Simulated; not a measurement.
A run for the program: R-PBE/def2-TZVPPD on CH3Br (SMILES CBr) with ghost functions, monomers drawn apart or pushed together. Files ending in .json are basis or fitting sets from the Basis Set Exchange.

Input for the program:
```yaml
crystal:
  periodic: [false, false, false]
  atoms:
    - {symbol: C, position_ang: [-1.17192702, 0.74157649, 4.94069340]}
    - {symbol: Br, position_ang: [-1.01161608, -1.19913731, 4.72984260]}
    - {symbol: H, position_ang: [-1.00680347, 1.18443029, 3.96452737]}
    - {symbol: H, position_ang: [-0.41741868, 1.05612354, 5.65304167]}
    - {symbol: H, position_ang: [-2.17097701, 0.94876959, 5.30762983]}
basis:
  gaussian:
    orbitals: def2-TZVPPD.json
    ghost_atoms:
      - {symbol: As, position_ang: [-0.16200513, 0.17629576, -0.31535778]}
      - {symbol: H, position_ang: [-1.20082346, -0.91808891, -0.51505773]}
      - {symbol: H, position_ang: [0.96449427, -0.83068732, -0.13223707]}
      - {symbol: H, position_ang: [0.09795560, 0.29750990, -1.81486621]}
hamiltonian:
  xc: {name: PBE}
scf: {lower_state_search: off}
```

The head of its log:

```
Functional definition: PBE
[...]
these checks for a lower state are left out or cut short: stability, starts, cluster_reference, orbital_swaps, neighbouring_geometries, increment
integrals: 0.18 GiB planned
1326 factors; their error is unknown
mean field: 1.10 GiB planned
mean field evaluation 1: about -71113.5793 eV, gradient 5.6e1 eV
mean field evaluation 2: about -71100.2699 eV, gradient 8.3e1 eV
```

Problem. Predict the final total energy.

Solution. -2613.6361 hartree.
